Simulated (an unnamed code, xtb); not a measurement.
Bond length: GFN2-xTB against B3LYP (VWN5) for 9 species with C–H bonds (Å; each level at its own relaxed geometries; xtb for GFN2-xTB; the unnamed code for the rest; where no basis is named, def2-TZVP; DFT functionals carry a dispersion term only where D3 is named).

```csv
species,quantity,GFN2-xTB
"Al(Me)3 (SMILES [CH3][Al]([CH3])[CH3]), singlet",mean C–H bond,1.095
"Ga(Me)3 (SMILES [CH3][Ga]([CH3])[CH3]), singlet",mean C–H bond,1.094
"Al(Me)3(NH3), singlet",mean C–H bond,1.095
"Al(Me)2F (SMILES [CH3][Al]([CH3])[F]), singlet",mean C–H bond,1.093
"Si(Me)4 (SMILES C[Si](C)(C)C), singlet",mean C–H bond,1.086
"disilylmethane (SMILES [SiH3]C[SiH3]), singlet",mean C–H bond,1.091
"Si(Me)3Cl (SMILES C[Si](C)(C)Cl), singlet",mean C–H bond,1.086
"[C2H7Si]+, singlet",mean C–H bond,1.092
"GeH3(iBu) (SMILES CC(C)[CH2][GeH3]), singlet",mean C–H bond,1.090
```

Q: Predict the sign and size of the difference between GFN2-xTB and B3LYP (VWN5) for these rows.

A: Over these rows GFN2-xTB lies above B3LYP (VWN5) in 2 and below it in 6. Mean signed difference -0.003 Å (median -0.003), mean absolute 0.003 Å. Range: -0.007 (Si(Me)4 (SMILES C[Si](C)(C)C), singlet) to +0.001 (Al(Me)3 (SMILES [CH3][Al]([CH3])[CH3]), singlet); nearest: Al(Me)2F (SMILES [CH3][Al]([CH3])[F]), singlet.

```
species                                               quantity  GFN2-xTB    PBE  B3LYP (VWN5)  GFN2-xTB − B3LYP (VWN5)
-----------------------------------------------  -------------  --------  -----  ------------  -----------------------
Al(Me)3 (SMILES [CH3][Al]([CH3])[CH3]), singlet  mean C–H bond     1.095  1.102         1.095                   +0.001
Ga(Me)3 (SMILES [CH3][Ga]([CH3])[CH3]), singlet  mean C–H bond     1.094  1.100         1.093                   +0.001
Al(Me)3(NH3), singlet                            mean C–H bond     1.095  1.103         1.096                   -0.001
Al(Me)2F (SMILES [CH3][Al]([CH3])[F]), singlet   mean C–H bond     1.093  1.101         1.094                    0.000
Si(Me)4 (SMILES C[Si](C)(C)C), singlet           mean C–H bond     1.086  1.101         1.093                   -0.007
disilylmethane (SMILES [SiH3]C[SiH3]), singlet   mean C–H bond     1.091  1.102         1.095                   -0.004
Si(Me)3Cl (SMILES C[Si](C)(C)Cl), singlet        mean C–H bond     1.086  1.100         1.093                   -0.007
[C2H7Si]+, singlet                               mean C–H bond     1.092  1.103         1.095                   -0.003
GeH3(iBu) (SMILES CC(C)[CH2][GeH3]), singlet     mean C–H bond     1.090  1.102         1.094                   -0.003
```

B3LYP (VWN5) is itself an approximate functional, so these are differences between two approximations. How the rows were picked: each rests on the lowest structure that B3LYP (VWN5) found for a species, here main-group singlets alone whose bonds of this kind lie within 0.06 Å of each other, and only if it has the bonds drawn (isomer and cluster sets apart). 12 such values of this class stand on points that pass the checks (modes over 15 cm⁻¹, clear bonding, no singlet with degenerate open orbitals and, where defined, T1 under 0.022 for singlets or 0.03 for open shells and <S²> within 0.1 of the pure value); species with a large T1 in CCSD(T) are not taken. For 9 of them GFN2-xTB reaches like points (same bonds, angles within 12°, torsions within 30°, angle sums at three-coordinate atoms within 8°) that pass too; the other 3 are left out, so the spread may be understated. All of them are shown. Differences are taken before rounding.
